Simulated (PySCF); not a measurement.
Gas-phase reaction: C4H10 (isobutane) ⇌ 2 CH2 + 2 CH3

Method: PySCF energies plus ideal-gas RRHO corrections (1 bar). The comparison is the NASA 1993 polynomial table, which mixes measured and estimated data. † marks an energy on the PBE0/def2-TZVP geometry and frequencies; other levels use their own. 6-31G* has spherical d functions here. Open shells (unrestricted): CH2 (multiplicity 3), CH3 (multiplicity 2); the rest are closed-shell singlets. B3LYP is the form with VWN-RPA correlation. The harmonic model lacks anharmonicity and excited electronic states, which grow with temperature; levels with a mode under 35 cm⁻¹ are left out. Internal rotation in C4H10 (isobutane) is treated as a harmonic vibration of one conformer, which makes the entropy rough. The table's entry may be an old estimate for CH2 (not checked at source).

log10 K (1 bar standard state):

```csv
T (K),table,B3LYP/6-31G*,BLYP/def2-TZVP†,HF/6-31G*
1000,-37.3,-36.0,-33.0,-15.0
1400,-19.3,-18.2,-16.2,-3.0
1800,-9.4,-8.4,-6.9,3.6
2000,-5.9,-5.1,-3.7,5.8
2500,0.2,0.9,2.0,9.8
```
Ten kJ in ΔG° is worth 0.52 decades in K at 1000 K and 0.21 at 2500 K.
